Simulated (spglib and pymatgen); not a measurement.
**CeCuSi2: one structure**

```
CeCuSi2
1.0
    2.10250    -8.21189     0.00000
    2.10250     8.21189     0.00000
    0.00000     0.00000     4.11520
Ce Si Cu
2 4 2
Direct
  0.89570   0.10430   0.25000
  0.10430   0.89570   0.75000
  0.53643   0.46357   0.25000
  0.46357   0.53643   0.75000
  0.24884   0.75116   0.25000
  0.75116   0.24884   0.75000
  0.67861   0.32139   0.25000
  0.32139   0.67861   0.75000
```

Compute the reciprocal basis b1, b2, b3 (a_i·b_j = 2π δ_ij).

rows in 1/Å:
```
 1.4942  -0.3826   0.0000
 1.4942   0.3826   0.0000
 0.0000   0.0000   1.5268
```

Zone volume 1.746 Å⁻³.

Reduce the Γ-centred 8×8×8 Monkhorst–Pack mesh by symmetry and time reversal: how many points are left?

105 of 512.

Structure: Materials Project mp-1080057, relaxed with DFT. Worked out with spglib and pymatgen to 0.01 Å.
